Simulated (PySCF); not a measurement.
C3H9Al, SMILES C[CH](C)[AlH2].

The structure is a stationary point at ωB97X-D3(BJ)/def2-SVP. The structure was generated by enumeration; whether it is a known compound was not checked.

All values below come from TDDFT-CAM-B3LYP/def2-SVPD (PySCF).

Vertical excitations. Isolated molecule, no solvent. State labels are in the subgroup Cs.

```
state  symmetry  energy (eV)  λ (nm)      f                                           main pairs
-----  --------  -----------  ------  -----  ---------------------------------------------------
S1           A'         4.61     269  0.002                                       HOMO→LUMO 98 %
S2           A"         5.46     227  0.000                                     HOMO−1→LUMO 99 %
S3           A'         6.63     187  0.017                   HOMO→LUMO+1 83 %, HOMO→LUMO+2 13 %
S4           A'         7.35     169  0.001                                     HOMO−2→LUMO 95 %
S5           A"         7.54     165  0.001                                     HOMO−3→LUMO 96 %
S6           A'         7.54     164  0.121                                     HOMO→LUMO+3 89 %
S7           A"         7.76     160  0.001                                     HOMO→LUMO+4 76 %
S8           A'         7.82     158  0.195                                     HOMO→LUMO+2 76 %
S9           A"         7.94     156  0.018               HOMO−1→LUMO+1 68 %, HOMO−1→LUMO+2 15 %
S10          A"         8.19     151  0.109               HOMO−1→LUMO+2 68 %, HOMO−1→LUMO+1 22 %
T1           A'         4.30     288      0                                       HOMO→LUMO 96 %
T2           A"         4.97     250      0                                     HOMO−1→LUMO 96 %
T3           A'         6.21     200      0                   HOMO→LUMO+1 55 %, HOMO→LUMO+2 30 %
T4           A'         7.11     174      0  HOMO→LUMO+3 49 %, HOMO→LUMO+1 26 %, HOMO→LUMO+2 9 %
```
Triplets are in the Tamm–Dancoff approximation, which puts them higher than full response would, so one can lie above its singlet here.
